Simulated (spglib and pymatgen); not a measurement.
CsSi: tetragonal, a = 11.4204 Å, b = 11.4204 Å, c = 18.6009 Å, α = 90.00°, β = 90.00°, γ = 90.00°.

Task: Give the spacings of the planes (231) and (301) and the angle between them.

Result: d(231) = 3.123 Å, d(301) = 3.730 Å, angle between normals 55.3°; both lie in the zone [3 1 -9].

Task: Compute d for (-1 2 2) and (3 0 -1) and their interplanar angle.

Result: d(-1 2 2) = 4.477 Å, d(3 0 -1) = 3.730 Å, angle between normals 118.7°; both lie in the zone [-2 5 -6].

Task: Compute d for (2 1 -2) and (223) and their interplanar angle.

Result: d(2 1 -2) = 4.477 Å, d(223) = 3.384 Å, angle between normals 64.3°; both lie in the zone [7 -10 2].

Coordinates from mp-866482 of the Materials Project (computed, not measured). Analysis: spglib and pymatgen, 0.01 Å.
